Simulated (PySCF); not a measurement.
Gas-phase reaction: 2 TiCl4 + 4 H + N2H2 = 2 TiCl4.NH3

Method: PySCF energies (xtb for GFN2) plus ideal-gas RRHO corrections (1 bar). † marks an energy on the PBE0/def2-TZVP geometry and frequencies; other levels use their own. MP2 and CCSD(T) freeze the core. 6-31G* has spherical d functions here. Open shells (unrestricted): H (multiplicity 2); the rest are closed-shell singlets. GFN2 has no spin-polarisation term. B3LYP is the form with VWN-RPA correlation. Adducts (TiCl4.NH3) have no counterpoise correction, and HF, PBE, BLYP, B3LYP and PBE0 lack dispersion. TiCl4.NH3: computed as isolated molecules; such fragments, hydroxides, amides, oligomers or adducts are transient or little studied in the gas. MP2 isn't extrapolated to the basis-set limit. CCSD(T) isn't extrapolated to the basis-set limit. Warning, large T1 diagnostic: TiCl4, TiCl4.NH3 (CCSD(T)/def2-SVP†).

```
level              ΔH°(298 K), kJ
-----------------  --------------
B3LYP/6-31G*                  ___
CCSD(T)/def2-SVP†           -1243
GFN2-xTB                    -1525
HF/6-31G*                   -1073
HF/def2-TZVP†               -1042
MP2/def2-SVP†                 ___
MP2/def2-TZVPP†               ___
PBE/def2-SVP                -1229
PBE/def2-TZVP†              -1212
r2SCAN/def2-TZVP†             ___
```

Question: Complete the blanks.

Answer: 
- B3LYP/6-31G*, ΔH°(298 K), kJ: -1270
- MP2/def2-SVP†, ΔH°(298 K), kJ: -1216
- MP2/def2-TZVPP†, ΔH°(298 K), kJ: -1250
- r2SCAN/def2-TZVP†, ΔH°(298 K), kJ: -1273
